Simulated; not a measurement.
**Unnamed-code run on Y (P-3m1, 2 atoms in the cell): self-consistent single point**

Method of the run: PBE, PAW files (plane waves; the unnamed code).

This input was run:

Input for the unnamed code:
```yaml
# Y
crystal:
  lattice:
    - [1.819525, -3.151510, 0.000000]
    - [1.819525, 3.151510, 0.000000]
    - [0.000000, 0.000000, 5.712810]
  atoms:
    - { symbol: Y, position: [0.333333, 0.666667, 0.258752] }
    - { symbol: Y, position: [0.666667, 0.333333, 0.750000] }
basis:
  ecutwfc: 420.0 eV
kpoints:
  mp_grid: { grid: [10, 10, 6] }
hamiltonian:
  xc: pbe
  pseudopotentials: { paw: { folder: ./paw }, kind: paw }
scf:
  occupations: { method: gaussian, width: 0.1 eV }
output:
  forces: true
  eigenvalues: true
  stress: true
```

Log, with long lists cut:

```
WARN the atoms were moved onto the symmetric positions of the space group found under crystal.symmetry.tolerance 1.0e-5 (fractional …
WARN dft: RAYON_NUM_THREADS=1 ignored (pool sized by the plan → 1); use --threads N
Pseudopotentials: kind: paw
Pseudopotential: Y, paw, valence charge 11
Crystal: 2 atoms, lattice volume = 65.517 Å³
Basis set: ecut = 420 eV, 1255 PW (Γ), exchange–correlation on 50×50×80 points (8 copies of the dense FFT grid, shifted against one another)
Bands: 15, of which v1, the nominal top of the filled ones, is band 11 counted from 1 (10 counted from 0)
Symmetry: 12 space group operations
Space group: P-3m1 (ITA 164), of the structure as read, at distance tolerance 4.0e-5 Å
k-points: 72 of 600
Initial density: superposition of atomic densities (chi_scale 0.1, normalization cell)
Initial wavefunctions: pseudopotential atomic-orbital guess
Eigensolver: davidson
Functional: x = pbe(κ = 0.804, μ = 0.2195149727645171), c = pbe(β = 0.06672455060314922)
SCF iter   1: F=—  HF=-7697.441362 eV  |F-HF|=—  |Δ(HF+E_count)|=         —  Δρ=1.39e-2  dr2=2.12e-1  ethr=3.10e-3  ⟨swp⟩=4.4  Hψ=4719  notcnv=0
all-band conjugate gradients solve this SCF's bands
preconditioner: auto → Kerker (q_TF=auto, 2.275 Å⁻¹)
SCF iter   2: F=—  HF=-7697.408790 eV  |F-HF|=—  |Δ(HF+E_count)|=   3.26e-2  Δρ=8.91e-3  dr2=8.66e-2  ethr=9.66e-4  ⟨swp⟩=1.8  Hψ=1778  notcnv=0  defer=7
SCF iter   3: F=—  HF=-7697.389104 eV  |F-HF|=—  |Δ(HF+E_count)|=   1.97e-2  Δρ=1.45e-3  dr2=1.42e-3  ethr=3.94e-4  ⟨swp⟩=3.0  Hψ=2128  notcnv=0  defer=7
SCF iter   4: F=—  HF=-7697.389139 eV  |F-HF|=—  |Δ(HF+E_count)|=   3.47e-5  Δρ=2.36e-4  dr2=3.44e-5  ethr=6.44e-6  ⟨swp⟩=1.5  Hψ=1239  notcnv=0  defer=7
SCF iter   5: F=—  HF=-7697.389139 eV  |F-HF|=—  |Δ(HF+E_count)|=   3.90e-7  Δρ=5.18e-5  dr2=1.25e-6  ethr=1.56e-7  ⟨swp⟩=2.7  Hψ=1877  notcnv=0  defer=7
SCF iter   6: F=-7697.389139 eV  HF=-7697.389139 eV  |F-HF|=1.47e-8  |Δ(HF+E_count)|=   3.58e-7  Δρ=9.91e-6  dr2=4.55e-8  ethr=4.55e-10  ⟨swp⟩=5.4  Hψ=4818  notcnv=0
SCF 1 converged in 6 iterations: F = -7697.389139 eV  dr2 = 4.55e-8
SCF converged after 6 iterations
Free energy (F): -7697.389139 eV
Harris-Foulkes:  -7697.389139 eV  (|F-HF|=1.47e-8)
Internal energy: -7697.372595 eV  (E = F + TS)
E sigma→0 (E₀):  -7697.380867 eV
Entropy (-TS):   -0.016544 eV (-8.272 meV/atom)
Fermi energy:    9.405491 eV
--- Per-component energies (eV) ---
  E_band       = -242.021475
  E_kinetic    = 630.391526
  E_local      = -1203.410972  (includes V_loc(G=0)·N_el)
  E_nonlocal   = 53.871784
  E_hartree    = 381.759874
  E_xc         = -356.679754
  E_vxc        = -410.179227  (∫ρ·V_xc dr)
  E_paw        = -5631.314651  (= ΣΔE_a)
  E_vpaw       = -76.212921  (= ΣTr[D̂ρ^β])
  E_aug_tail   = 0.000046  (compensation charges beyond the density's cutoff)
  E_ewald      = -1571.990449
  E_smearing   = -0.016544  (= −TS)
  E_closure    = 0.000000  (closes the sum)
  Σ components = -7697.389139   (vs F -7697.389139, Δ=0.00e0)
--- Forces (eV/Å), atoms counted from 1 ---
  atom   1  Y     -0.00000000     0.00000000    -0.18111572
  atom   2  Y      0.00000000     0.00000000     0.18111572
  max |Σ_I F_I| component: 1.85e-17 eV/Å
--- Stress (GPa, compression-positive) ---
        0.384091      -0.000000       0.000000
       -0.000000       0.384091       0.000000
        0.000000      -0.000000      -0.433090
  P = ⅓ Tr σ = 0.1117 GPa (1.117 kbar)
  The stress holds the Pulay correction. Without it, at fixed plane waves, as pw.x and ABINIT print it: P = 0.1066 GPa
--- Band table (eV; the first three rows and the last of 72) ---
  k-point 0: bands = ["-33.2392", "-33.1640", "-13.5304", "-13.0506", "-13.0506", "-12.9599", "-12.9599", "-12.9263", "4.7547", "7.5553", "10.2864", "11.1584", "11.1584", "11.4714", "11.7546"]
  k-point 1: bands = ["-33.2343", "-33.1690", "-13.4924", "-13.0447", "-13.0447", "-12.9688", "-12.9659", "-12.9659", "4.9354", "7.4201", "10.1409", "11.0673", "11.0673", "11.2975", "11.6110"]
  k-point 2: bands = ["-33.2211", "-33.1824", "-13.3877", "-13.0824", "-13.0287", "-13.0287", "-12.9821", "-12.9821", "5.4454", "6.9354", "10.0555", "10.8671", "10.9942", "10.9942", "11.3178"]
  k-point 71: bands = ["-33.1627", "-33.1614", "-13.4139", "-13.4119", "-13.2614", "-13.2377", "-13.0320", "-13.0287", "8.6787", "8.7041", "9.3263", "9.3925", "9.8092", "9.8410", "12.0094"]
```

The run converged in 6 iterations.

The starting cell has typed, rounded lattice constants, without a prior relaxation at this level. Its lattice was rescaled by up to half a per cent. One atom was moved a little off its site on purpose. The unnamed code's pressure includes its estimate of the finite-basis (Pulay) stress.
